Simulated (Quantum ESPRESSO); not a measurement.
Checking a run of Quantum ESPRESSO on CoSi2 (Fm-3m, 3 atoms in the cell). The aim is a self-consistent single point with DFT, PBEsol, plane waves, PSlibrary ultrasoft (PBE) pseudopotentials.

Cell that was meant: a = 3.6643 Å, b = 3.6643 Å, c = 3.6643 Å, α = 60.00°, β = 60.00°, γ = 60.00°.

Part of the input:

```fortran
    celldm(1) = 9.79283290
    nat = 3
    ntyp = 2
    ecutwfc = 25
    ecutrho = 150
    occupations = 'smearing'
    smearing = 'gauss'
    degauss = 0.0073499
```

The program printed (abridged):

```
     file Co.pbe-n-rrkjus_psl.1.0.0.UPF: wavefunction(s)  3D renormalized
     G-vector sticks info
     --------------------
   [... lines left out ...]
        k(    1) = (   0.0000000   0.0000000   0.0000000), wk =   0.0039062
        k(    2) = (  -0.1250000   0.1250000  -0.1250000), wk =   0.0312500
        k(    3) = (  -0.2500000   0.2500000  -0.2500000), wk =   0.0312500
   [... 26 lines left out ...]

     Dense  grid:     7391 G-vectors     FFT dimensions: (  27,  27,  27)

     Smooth grid:     3839 G-vectors     FFT dimensions: (  24,  24,  24)

     Initial potential from superposition of free atoms

     starting charge      16.9986, renormalised to      17.0000
     Self-consistent Calculation

     iteration #  1     ecut=    25.00 Ry     beta= 0.70

     total energy              =     -98.35336172 Ry
     estimated scf accuracy    <       0.31429532 Ry

     iteration #  2     ecut=    25.00 Ry     beta= 0.70

     total energy              =     -98.02330050 Ry
     estimated scf accuracy    <       4.28057572 Ry

     iteration #  3     ecut=    25.00 Ry     beta= 0.70

     total energy              =     -98.51783730 Ry
     estimated scf accuracy    <       0.01354237 Ry

   [... 11 blocks of this kind left out ...]

     iteration # 15     ecut=    25.00 Ry     beta= 0.70

     total energy              =     -98.52064153 Ry
     estimated scf accuracy    <          9.9E-10 Ry

     iteration # 16     ecut=    25.00 Ry     beta= 0.70
     End of self-consistent calculation

     the Fermi energy is    12.8913 ev

!    total energy              =     -98.52064153 Ry
     estimated scf accuracy    <          1.5E-11 Ry
     smearing contrib. (-TS)   =      -0.00034076 Ry
     internal energy E=F+TS    =     -98.52030077 Ry

     convergence has been achieved in  16 iterations

     Forces acting on atoms (cartesian axes, Ry/au):

     atom    1 type  1   force =    -0.00000000   -0.00000000    0.00000000
   [... zero for the other atoms too ...]

     Total force =     0.000000     Total SCF correction =     0.000000

          total   stress  (Ry/bohr**3)                   (kbar)     P=     -165.62
  -0.00112587  -0.00000000  -0.00000000         -165.62       -0.00       -0.00
  -0.00000000  -0.00112587   0.00000000           -0.00     -165.62        0.00
  -0.00000000   0.00000000  -0.00112587           -0.00        0.00     -165.62

   JOB DONE.
```

Task: Is anything amiss in this input, and did it matter?

Result: The run is not sound. The fault is an energy in the wrong unit. A bare number is read in the key's own unit, and eV, Ry (13.6 eV) and Ha (27.2 eV) lie far apart, so the setting ends up far from the one that was meant. To fix it, convert the value to the unit that the key expects. The run converged in 16 iterations without an error; against the sound input the free energy goes up by 371 meV/atom and the pressure goes from 17.42 to -16.56 GPa.

The sound input it was made from differs as follows (other fixes are possible):
```diff
-    ecutwfc = 25
-    ecutrho = 150
+    ecutwfc = 50
+    ecutrho = 300
```

With that input, the run converged in 11 iterations: free energy E − TS -1341.5532 eV; Fermi level (on the code's own zero) 12.92 eV; pressure 17.42 GPa (DFT, PBEsol, plane waves, PSlibrary ultrasoft (PBE) pseudopotentials).

On the sound input: the starting cell comes from a database of computed structures (which also holds hypothetical and non-ambient phases and stackings), without a prior relaxation at this level. Its lattice was rescaled by a random factor within 2.5 % of one. Spin polarisation is off. With a pressure of about 17 GPa the cell is away from its equilibrium volume at this level.
